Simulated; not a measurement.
A user runs the unnamed code on Y2Mg (P-62m, 6 atoms in the cell) and asks whether the run is sound. The aim is a self-consistent single point with DFT, PBEsol, plane waves, default PAW files made with PBE.

Input as run:

Input for the unnamed code:
```yaml
crystal:
  lattice:
    - [6.04348000, 0.00000000, 0.00000000]
    - [-3.02174000, 5.23380700, 0.00000000]
    - [0.00000000, 0.00000000, 5.63668000]
  atoms:
    - { symbol: Y, position: [0.65617500, 0.00000000, 0.00000000] }
    - { symbol: Y, position: [0.34382500, 0.34382500, 0.00000000] }
    - { symbol: Y, position: [0.00000000, 0.65617500, 0.00000000] }
    - { symbol: Y, position: [0.00000000, 0.00000000, 0.50000000] }
    - { symbol: Mg, position: [0.66666700, 0.33333300, 0.50000000] }
    - { symbol: Mg, position: [0.33333300, 0.66666700, 0.50000000] }
basis:
  ecutwfc: 30
kpoints:
  mp_grid: { grid: [7, 7, 6] }
hamiltonian:
  xc: pbesol
  pseudopotentials: { kind: paw }
scf:
  occupations: { method: gaussian, width: 0.136 }
output:
  forces: true
  eigenvalues: true
  stress: true
```

Output (repeated stretches shortened):

```
   [... lines left out ...]
Crystal: 6 atoms, lattice volume = 178.290 Å³
Basis set: ecut = 30 eV, 71 PW (Γ), exchange–correlation on 24×24×24 points (8 copies of the dense FFT grid, shifted against one another)
Bands: 39, of which v1, the nominal top of the filled ones, is band 32 counted from 1 (31 counted from 0)
Symmetry: 12 space group operations
Space group: P-62m (ITA 189), of the structure as read, at distance tolerance 5.6e-5 Å
k-points: 32 of 294 (time reversal used)
PAW frozen core: Y, regenerated for the run's functional, and the local potential with it
PAW frozen core: Mg, regenerated for the run's functional, and the local potential with it
Initial density: superposition of atomic densities (neutral atoms: chi_scale 0, normalization atom), corrected by the library's trained network
Initial wavefunctions: pseudopotential atomic-orbital guess
Eigensolver: davidson
Functional: x = pbesol(κ = 0.804, μ = 0.12345679012345678), c = pbesol(β = 0.046)
SCF iter   1: F=—  HF=-17563.521359 eV  |F-HF|=—  |Δ(HF+E_count)|=         —  Δρ=9.09e-1  dr2=1.49e3  ethr=1.77e-3  ⟨swp⟩=1.0  Hψ=2133  notcnv=0
all-band conjugate gradients solve this SCF's bands
preconditioner: auto → LDOS
SCF iter   2: F=—  HF=-16195.049372 eV  |F-HF|=—  |Δ(HF+E_count)|=    1.37e3  Δρ=1.16e-1  dr2=4.35e1  ethr=1.77e-3  ⟨swp⟩=4.0  Hψ=4991  notcnv=0  defer=41
   [... lines left out ...]
SCF iter   8: F=—  HF=-16167.746288 eV  |F-HF|=—  |Δ(HF+E_count)|=   2.75e-1  Δρ=5.28e-5  dr2=8.15e-6  ethr=1.11e-7  ⟨swp⟩=2.4  Hψ=2253  notcnv=0  defer=16
SCF iter   9: F=—  HF=-16167.746285 eV  |F-HF|=—  |Δ(HF+E_count)|=   3.11e-6  Δρ=1.21e-5  dr2=4.44e-7  ethr=1.27e-8  ⟨swp⟩=2.1  Hψ=1458  notcnv=0  defer=16
SCF iter  10: F=-16167.746285 eV  HF=-16167.746285 eV  |F-HF|=1.82e-8  |Δ(HF+E_count)|=   2.16e-7  Δρ=2.37e-6  dr2=2.16e-8  ethr=1.56e-10  ⟨swp⟩=9.4  Hψ=4724  notcnv=0
SCF 1 converged in 10 iterations: F = -16167.746285 eV  dr2 = 2.16e-8
Free energy (F): -16167.746285 eV
Internal energy: -16167.669600 eV  (E = F + TS)
E sigma→0 (E₀):  -16167.707942 eV
Entropy (-TS):   -0.076685 eV (-12.781 meV/atom)
Fermi energy:    16.693570 eV
--- Forces (eV/Å), atoms counted from 1 ---
  atom   1  Y     -0.68841791     0.00000000     0.00000000
  atom   2  Y      0.34420895     0.59618740     0.00000000
  atom   3  Y      0.34420895    -0.59618740     0.00000000
  atom   4  Y     -0.00000000    -0.00000000     0.00000000
  atom   5  Mg     0.00000000    -0.00000000     0.00000000
  atom   6  Mg     0.00000000     0.00000000     0.00000000
--- Stress (GPa, compression-positive) ---
    -1059.281954       0.000000       0.000000
        0.000000   -1059.281954       0.000000
        0.000000       0.000000   -1065.551510
  P = ⅓ Tr σ = -1061.3718 GPa (-10613.718 kbar)
  The stress holds no Pulay correction (an occupied level lies too near the plane-wave cutoff): it is that at fixed plane waves, as pw.x and ABINIT print it
```

Question: Is this run sound? If not, what is wrong?

Answer: The run is not sound. The fault is this: a cutoff meant in Ry typed as a bare number, read as eV. A bare number is read in the key's own unit, and eV, Ry (13.6 eV) and Ha (27.2 eV) lie far apart, so the setting ends up far from the one that was meant. To fix it, convert the value to the unit that the key expects. The run converged in 10 iterations without an error; against the sound input the free energy rises by 473 eV/atom, the pressure goes from -1.64 to -1061 GPa and the largest force goes from 0.045 to 0.688 eV/Å.

The sound input it was made from differs as follows (other fixes are possible):
```diff
-  ecutwfc: 30
+  ecutwfc: 420.0
```

With that input, the run converged in 7 iterations: free energy E − TS (on the zero of these files) -19004.0690 eV; Fermi level (on the code's own zero) 8.19 eV; pressure -1.64 GPa; largest force (vector length) 0.045 eV/Å (DFT, PBEsol, plane waves, default PAW files made with PBE).

On the sound input: the starting cell comes from a database of computed structures (which also holds hypothetical and non-ambient phases and stackings), without a prior relaxation at this level. The unnamed code's pressure includes its estimate of the finite-basis (Pulay) stress.
